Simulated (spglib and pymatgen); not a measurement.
**Ca₃Mn₂O₇: one structure**

```cif
data_Ca12Mn8O28
_chemical_formula_sum 'Ca12 Mn8 O28'
_space_group_name_H-M_alt 'Cmc21'
_space_group_IT_number 36
_space_group_name_Hall 'C 2c -2'
_cell_length_a 19.34864
_cell_length_b 5.24881
_cell_length_c 5.25316
_cell_angle_alpha 90.000
_cell_angle_beta 90.000
_cell_angle_gamma 90.000
loop_
_space_group_symop_operation_xyz
  'x, y, z'
  '-x, -y, z+1/2'
  '-x, y, z'
  'x, -y, z+1/2'
  'x+1/2, y+1/2, z'
  '-x+1/2, -y+1/2, z+1/2'
  '-x+1/2, y+1/2, z'
  'x+1/2, -y+1/2, z+1/2'
loop_
_atom_site_label
_atom_site_type_symbol
_atom_site_symmetry_multiplicity
_atom_site_Wyckoff_symbol
_atom_site_fract_x
_atom_site_fract_y
_atom_site_fract_z
_atom_site_occupancy
Ca1 Ca 4 a 0.00000 0.24733 0.21803 1
Ca2 Ca 8 b 0.18644 0.24522 0.27663 1
Mn1 Mn 8 b 0.40190 0.24996 0.25011 1
O1 O 4 a 0.00000 0.69292 0.25949 1
O2 O 8 b 0.08624 0.03863 0.46135 1
O3 O 8 b 0.10769 0.46235 0.03745 1
O4 O 8 b 0.30475 0.29053 0.24571 1
```

Problem. With the formal charges Ca +2, Mn +4, O -2, give the electrostatic site potentials and the Ewald energy per formula unit.

Solution. Ewald energy -421.21 eV per Ca3Mn2O7 (-40641 kJ/mol). Potentials: Ca (4a) -21.00 V, Ca (8b) -21.85 V, Mn (8b) -46.15 V, O (4a) 25.02 V, O (8b at 0.086, 0.039, 0.461) 25.98 V, O (8b at 0.108, 0.462, 0.037) 25.66 V, O (8b at 0.305, 0.291, 0.246) 21.81 V (zero of potential: the cell average). This is the point-charge term alone, without repulsion, polarisation or covalency.

The structure is the DFT-relaxed one (GGA, GGA+U or r2SCAN) of Materials Project entry mp-19042. Analysis: spglib and pymatgen, 0.01 Å.
